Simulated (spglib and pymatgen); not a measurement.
Space group C2/m (No. 12); a = 14.2186 Å, b = 3.6182 Å, c = 8.8601 Å, α = γ = 90.00°, β = 99.87°

```
atom  site  symmetry       x       y       z
----  ----  --------  ------  ------  ------
Sm      4i         m  0.0338  0.0000  0.8117
Sm      4i         m  0.1902  0.5000  0.1376
Sm      4i         m  0.3651  0.0000  0.5119
O       2b       2/m  0.0000  0.5000  0.0000
O       4i         m  0.4732  0.0000  0.3442
O       4i         m  0.2033  0.0000  0.6261
O       4i         m  0.3247  0.5000  0.0278
O       4i         m  0.1290  0.0000  0.2849
```

Problem. Generate every atomic position in the conventional cell.

Solution. 30 atoms, in fractional coordinates:

```tsv
atom	x	y	z
Sm	0.0338	0.0000	0.8117
Sm	0.4662	0.5000	0.1883
Sm	0.5338	0.5000	0.8117
Sm	0.9662	0.0000	0.1883
Sm	0.1902	0.5000	0.1376
Sm	0.3098	0.0000	0.8624
Sm	0.6902	0.0000	0.1376
Sm	0.8098	0.5000	0.8624
Sm	0.1349	0.5000	0.4881
Sm	0.3651	0.0000	0.5119
Sm	0.6349	0.0000	0.4881
Sm	0.8651	0.5000	0.5119
O	0.0000	0.5000	0.0000
O	0.5000	0.0000	0.0000
O	0.0268	0.5000	0.6558
O	0.4732	0.0000	0.3442
O	0.5268	0.0000	0.6558
O	0.9732	0.5000	0.3442
O	0.2033	0.0000	0.6261
O	0.2967	0.5000	0.3739
O	0.7033	0.5000	0.6261
O	0.7967	0.0000	0.3739
O	0.1753	0.0000	0.9722
O	0.3247	0.5000	0.0278
O	0.6753	0.5000	0.9722
O	0.8247	0.0000	0.0278
O	0.1290	0.0000	0.2849
O	0.3710	0.5000	0.7151
O	0.6290	0.5000	0.2849
O	0.8710	0.0000	0.7151
```

Coordinates from mp-1745 of the Materials Project (computed, not measured). Worked out with spglib and pymatgen to 0.01 Å.
